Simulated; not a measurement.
Species: ClF₃Si, SMILES `F[Si](F)(F)Cl` (charge 0, multiplicity 1), formula ClF$_{3}$Si.

**Question.** How many basis functions does frozen-core CCSD(T)/def2-TZVPP // r2SCAN-D4/def2-TZVP run with an electronic-structure code use, how many core orbitals are frozen, and how many electrons are correlated?

**Answer.** 177 basis functions and 13 frozen orbitals, which leaves 32 correlated electrons. Core time is of the order of seconds.
